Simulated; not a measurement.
Consider interstitial Li in spinel ZnGa2O4, charge state +1. Level of theory: PBE, PAW (plane waves to 420 eV).

Settings of the input:

Input for a build of the program from before 0.2:
```yaml
basis:
  ecutwfc: 420
  ecutrho_ratio: 4
  xc_grid: 2
kpoints:
  mp_grid: { grid: [1, 1, 1] }
hamiltonian:
  xc: pbe
  dispersion: none
  pseudopotentials: { kind: paw }
total_charge: 1
scf:
  occupations: { method: fermi_dirac, width: 0.01 }
  n_bands: 269
  lower_state_search: "off"
neb:
  images: 5
  f_tol: 0.05
  max_iterations: 50
  parallel_images: "off"
  order_check: false
```

End of the output, shortened:

```
SCF 237 converged in 10 iterations: F = -105471.409609 eV  dr2 = 5.68e-8
SCF 238 converged in 11 iterations: F = -105468.927498 eV  dr2 = 2.21e-8
NEB iter  48: max|band force component| = 1.946e0 eV/Å  barrier→ = 3.1551 eV  barrier← = 3.1551 eV  CI = image 5  Δτ_max = 0.1960 Å  (47 SCF iters)
SCF 239 converged in 8 iterations: F = -105471.806872 eV  dr2 = 1.46e-8
SCF 240 converged in 7 iterations: F = -105471.826122 eV  dr2 = 2.06e-8
SCF 241 converged in 9 iterations: F = -105471.861943 eV  dr2 = 8.26e-8
SCF 242 converged in 10 iterations: F = -105471.602723 eV  dr2 = 7.16e-8
SCF 243 converged in 11 iterations: F = -105469.285232 eV  dr2 = 2.07e-8
NEB iter  49: max|band force component| = 1.766e0 eV/Å  barrier→ = 2.7973 eV  barrier← = 2.7973 eV  CI = image 5  Δτ_max = 0.1953 Å  (45 SCF iters)
SCF 244 converged in 9 iterations: F = -105471.778253 eV  dr2 = 6.99e-8
SCF 245 converged in 8 iterations: F = -105471.830248 eV  dr2 = 2.93e-8
SCF 246 converged in 9 iterations: F = -105471.820550 eV  dr2 = 9.64e-8
SCF 247 converged in 9 iterations: F = -105471.779215 eV  dr2 = 7.76e-8
SCF 248 converged in 10 iterations: F = -105469.682142 eV  dr2 = 8.98e-8
NEB iter  50: max|band force component| = 1.648e0 eV/Å  barrier→ = 2.4004 eV  barrier← = 2.4004 eV  CI = image 5  Δτ_max = 0.1929 Å  (45 SCF iters)
Free energy (F): -105469.682142 eV
Harris-Foulkes:  -105469.682142 eV  (|F-HF|=2.15e-8)
Internal energy: -105469.682142 eV  (E = F + TS)
E sigma→0 (E₀):  -105469.682142 eV
Fermi energy:    9.069134 eV
  max |Σ_I F_I| component: 8.00e-5 eV/Å
  band table: 269 bands, the self-consistency loop's own, not solved further and not probed for missing levels
```

The run ended here. Did the program accept it as a result?

No. It said: NEB band did not converge after 50 iterations: max|band force component| = 1.65e0 eV/Å (threshold 5.0e-2), which iteration 9 met ahead of a move of the climbing image (`neb.f_tol`); raise `neb.max_iterations` in a new run, which can start from the last band evaluated (`neb.initial_path`, with `crystal.atoms` and `neb.final_atoms` set to its first and last images), add images, or start from endpoints closer to local minima.
